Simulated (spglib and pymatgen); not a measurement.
NaCuO2: a form to analyse

Here is the system:

```xyz
8
Lattice="1.7712 -5.4016 0.0000 1.7712 5.4016 0.0000 0.0000 0.0000 5.3353" Properties=species:S:1:pos:R:3 pbc="T T T"
Na     1.7712    -2.2911     1.3338
Na     1.7712     2.2911     4.0015
Cu     1.7712    -5.3662     1.3338
Cu     1.7712     5.3662     4.0015
O      1.7712     4.1663     2.6341
O      1.7712    -4.1663     2.7012
O      1.7712    -4.1663     5.3017
O      1.7712     4.1663     0.0336
```

### Question
Determine the space group and list the independent atoms.

### Answer
Orthorhombic, point group mmm, Pearson symbol oS16; the primitive cell holds 8 atoms. Sites, in one of the equivalent choices of origin:

Space group Cmcm (No. 63); a = 3.5425 Å, b = 10.8032 Å, c = 5.3353 Å, α = β = γ = 90.00°

| atom | site | symmetry | x | y | z |
|---|---|---|---|---|---|
| Na | 4c | m2m | 0.0000 | 0.2879 | 0.2500 |
| Cu | 4c | m2m | 0.0000 | 0.0033 | 0.2500 |
| O | 8f | m.. | 0.0000 | 0.1143 | 0.5063 |

The structure is the DFT-relaxed one (GGA, GGA+U or r2SCAN) of Materials Project entry mp-997041. Analysis: spglib and pymatgen, 0.01 Å.
